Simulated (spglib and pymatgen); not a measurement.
**NaY(Pd3O4)2 structure problem**

An unreduced description of a crystal follows.

```
CELL_PARAMETERS angstrom
      4.38792    -2.67056    -2.76116
     -1.54454    -5.06469     2.44399
     -0.67376    -8.84285    -4.83522
ATOMIC_POSITIONS crystal
  Na 0.64722 0.50296 0.40208
  O  0.64722 0.50296 0.66020
  O  0.64722 0.98672 0.66020
  O  0.16346 0.50296 0.14396
  O  0.64722 0.01920 0.14396
  O  0.64722 0.50296 0.14396
  O  0.13098 0.98672 0.66020
  O  0.16346 0.01920 0.14396
  O  0.13098 0.50296 0.66020
  Pd 0.14722 0.75476 0.90208
  Pd 0.39542 0.75116 0.15388
  Pd 0.89542 0.00296 0.40208
  Pd 0.14722 0.25116 0.90208
  Pd 0.39902 0.00296 0.40208
  Pd 0.89902 0.25476 0.65028
  Y  0.64722 0.50296 0.90208
```

Q: Determine the space group and list the independent atoms.

A: Cubic, point group m-3, Pearson symbol cP16; the primitive cell holds 16 atoms. Sites, in one of the equivalent choices of origin:

Space group Pm-3 (No. 200); a = 5.832 Å, b = 5.832 Å, c = 5.832 Å, α = 90.00°, β = 90.00°, γ = 90.00°

| atom | site | symmetry | x | y | z |
|---|---|---|---|---|---|
| Na | 1b | m-3. | 0.5000 | 0.5000 | 0.5000 |
| Y | 1a | m-3. | 0.0000 | 0.0000 | 0.0000 |
| Pd | 6f | mm2.. | 0.0000 | 0.5000 | 0.2518 |
| O | 8i | .3. | 0.2419 | 0.2419 | 0.2419 |

Structure: Materials Project mp-1209918, relaxed with DFT. Analysis: spglib and pymatgen, 0.01 Å.
